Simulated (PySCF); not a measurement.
Gas-phase reaction: 3 C2H2 (acetylene) + C2H6 ⇌ 2 C4H6 (butadiene)

Computed with PySCF and rigid-rotor harmonic-oscillator thermochemistry at 1 bar. The comparison is the NASA 1993 polynomial table, which mixes measured and estimated data. † marks an energy on the PBE0/def2-TZVP geometry and frequencies; other levels use their own. 6-31G* has spherical d functions here. All species are closed-shell singlets. B3LYP is the form with VWN-RPA correlation.

Levels: a) PBE0/def2-SVP†; b) B3LYP/6-31G*; c) ωB97M-V/def2-TZVP†; d) HF/def2-TZVP†; e) LDA/def2-TZVP†.

Task: Order the levels by the distance of their ΔH°(298 K) from the table for this reaction, closest first.

Result: c (-11 kJ), d (+24 kJ), b (-56 kJ), a (-96 kJ), e (-135 kJ)

The table gives -381 kJ. The order holds for this reaction alone, and for the 1993 entries, some of which have been revised since.
